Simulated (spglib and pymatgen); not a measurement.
**TbGePt in Pnma**

```cif
data_Ge4Pt4Tb4
_chemical_formula_sum 'Tb4 Ge4 Pt4'
_space_group_name_H-M_alt 'Pnma'
_space_group_IT_number 62
_space_group_name_Hall '-P 2ac 2n'
_cell_length_a 7.04949
_cell_length_b 4.36942
_cell_length_c 7.57526
_cell_angle_alpha 90.000
_cell_angle_beta 90.000
_cell_angle_gamma 90.000
loop_
_atom_site_label
_atom_site_type_symbol
_atom_site_symmetry_multiplicity
_atom_site_Wyckoff_symbol
_atom_site_fract_x
_atom_site_fract_y
_atom_site_fract_z
_atom_site_occupancy
Tb1 Tb 4 c 0.49666 0.25000 0.20524 1
Ge1 Ge 4 c 0.19003 0.75000 0.08781 1
Pt1 Pt 4 c 0.20531 0.25000 0.91667 1
```

Q: Do the factor-group analysis of the Γ-point phonons.

A: Point group mmm, 12 atoms in the primitive cell, 36 modes. Γ = 6Ag + 3B1g + 6B2g + 3B3g + 3Au + 6B1u + 3B2u + 6B3u. Acoustic: B1u + B2u + B3u. IR active: 5B1u + 2B2u + 5B3u. Raman active: 6Ag + 3B1g + 6B2g + 3B3g. Silent: 3Au. (Labels as in phonopy's character tables, standard setting.)

Q: Can this crystal be polar, piezoelectric or chiral, and how many independent tensor components has it?

A: 
| Item | Value |
|---|---|
| Point group | mmm |
| Centre of inversion | yes |
| Chiral (Sohncke) group | no |
| Spontaneous polarisation | forbidden |
| Dielectric tensor | 3 independent; non-zero ε11, ε22, ε33 |
| Piezoelectric tensor | all zero |
| Elastic tensor | 9 independent; non-zero C11, C12, C13, C22, C23, C33, C44, C55, C66 |

(Cartesian frame: a along x, b in the xy plane; Voigt indices.)

Coordinates from mp-22324 of the Materials Project (computed, not measured). By spglib and pymatgen, symprec 0.01 Å.
